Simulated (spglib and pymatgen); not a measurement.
## PrNiSn: one structure

```cif
data_Ni4Pr4Sn4
_chemical_formula_sum 'Pr4 Ni4 Sn4'
_space_group_name_H-M_alt 'Pnma'
_space_group_IT_number 62
_space_group_name_Hall '-P 2ac 2n'
_cell_length_a 7.54124
_cell_length_b 4.59256
_cell_length_c 7.62777
_cell_angle_alpha 90.000
_cell_angle_beta 90.000
_cell_angle_gamma 90.000
loop_
_atom_site_label
_atom_site_type_symbol
_atom_site_symmetry_multiplicity
_atom_site_Wyckoff_symbol
_atom_site_fract_x
_atom_site_fract_y
_atom_site_fract_z
_atom_site_occupancy
Pr1 Pr 4 c 0.47872 0.25000 0.19604 1
Ni1 Ni 4 c 0.18688 0.25000 0.91689 1
Sn1 Sn 4 c 0.18364 0.75000 0.09016 1
```

### Question
List the strongest reflections for neutron radiation (λ = 1.5401 Å).

### Answer
Simulated powder pattern, neutron, λ = 1.5401 Å (kinematic, ideal powder, no thermal factors, coherent scattering alone; the 30 strongest lines at most, above 1 %, up to 2θ = 90°):

```csv
2θ (°),d (Å),I/Imax (%),hkl
16.51,5.363,26,(101)
23.57,3.771,19,(200)
25.51,3.488,18,(111)
32.71,2.734,61,(112)
32.86,2.722,82,(211)
33.38,2.681,31,(202)
37.63,2.387,69,(301)
39.19,2.296,66,(020)
40.51,2.224,100,(013)
47.40,1.916,35,(213)
47.58,1.909,51,(312)
52.40,1.744,36,(222)+(410)
55.46,1.655,71,(321)
61.99,1.495,15,(105)
62.72,1.480,18,(501)
64.54,1.442,75,(314)
66.95,1.396,18,(132)
67.04,1.395,25,(231)
70.07,1.341,55,(512)
71.91,1.311,40,(033)
75.84,1.253,23,(125)
76.51,1.244,28,(521)
76.87,1.239,17,(233)
77.01,1.237,25,(332)
79.47,1.205,18,(206)
84.24,1.148,21,(040)
85.54,1.134,18,(325)
87.63,1.112,19,(026)
88.60,1.103,22,(620)
89.45,1.094,36,(613)
```

Structure: Materials Project mp-22164, relaxed with DFT. Worked out with spglib and pymatgen to 0.01 Å.
